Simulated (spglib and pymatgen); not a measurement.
Film: GdCoC2, Amm2 (No. 38), a = 3.6430 Å, b = 4.4838 Å, c = 6.0039 Å, α = β = γ = 90.00°.

Substrate: InP, F-43m (No. 216), a = b = c = 5.9039 Å, α = β = γ = 90.00°; face (001).

### Question
Find a small coincidence cell for low-index faces of GdCoC2 on InP (001), and its misfit.

### Answer
Several could match; the one computed here: lattice matching after Zur and McGill, cells up to 250 Å², about 3 % in length and 1 % in angle, strain as put on the film; geometry alone, chemistry at the interface ignored.

| film face | film meshes | substrate meshes | area (Å²) | side 1 (Å) | side 2 (Å) | angle (°) | strain 1 (%) | strain 2 (%) |
|---|---|---|---|---|---|---|---|---|
| (100) | 8 | 6 | 104.6 | 5.90 | 17.71 | 90.0 | -1.7 | -1.2 |
| (010) | 5 | 6 | 104.6 | 5.90 | 17.71 | 90.0 | -1.7 | -2.8 |
| (001) | 11 | 10 | 174.3 | 8.35 | 20.87 | 90.0 | -2.4 | -0.6 |
| (110) | 1 | 2 | 34.9 | 5.90 | 5.90 | 90.0 | +2.2 | -1.7 |

InP: The structure is the DFT-relaxed one (GGA, GGA+U or r2SCAN) of Materials Project entry mp-20351.

Coordinates from mp-1018146 of the Materials Project (computed, not measured). Analysis: spglib and pymatgen, 0.01 Å.
